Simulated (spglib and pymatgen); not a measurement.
Total pair distribution g(r) of the ideal crystal, all pairs weighted alike, broadened by a Gaussian of σ = 0.08 Å:

(r (Å), g(r)): (2.3, 0.00); (2.4, 0.02); (2.5, 0.35); (2.6, 2.28); (2.7, 5.16); (2.8, 5.54); (2.9, 3.59); (3.0, 1.36); (3.1, 0.49); (3.2, 0.11); (3.3, 0.01); (3.4, 0.00); (3.5, 0.01); (3.6, 0.08); (3.7, 0.23); (3.8, 0.92); (3.9, 1.88); (4.0, 0.86); (4.1, 0.15); (4.2, 0.27); (4.3, 0.26); (4.4, 0.07); (4.5, 0.04); (4.6, 0.56); (4.7, 2.50); (4.8, 4.23); (4.9, 3.20); (5.0, 1.45); (5.1, 0.53); (5.2, 0.10); (5.3, 0.23); (5.4, 0.72); (5.5, 1.39); (5.6, 0.88); (5.7, 0.60); (5.8, 0.66); (5.9, 0.24); (6.0, 0.42)

Q: To which candidate does the pair distribution belong?
(A) Ti3Ga, P6₃/mmc (No. 194), a = b = 5.6869 Å, c = 4.6189 Å, α = β = 90.00°, γ = 120.00°
(B) Ti5Ga3, P6₃/mcm (No. 193), a = b = 7.5768 Å, c = 5.3015 Å, α = β = 90.00°, γ = 120.00°
(C) TiGa2, I4₁/amd, origin choice 1 (No. 141), a = b = 3.9032 Å, c = 24.2588 Å, α = β = γ = 90.00°

A: C, TiGa2, I4₁/amd, origin choice 1 (No. 141), a = b = 3.9032 Å, c = 24.2588 Å, α = β = γ = 90.00°

Other candidates: Ti3Ga, DFT-relaxed, Materials Project mp-30672; Ti5Ga3, DFT-relaxed, Materials Project mp-30674.

The structure is the DFT-relaxed one (GGA, GGA+U or r2SCAN) of Materials Project entry mp-571342. Analysis: spglib and pymatgen, 0.01 Å.
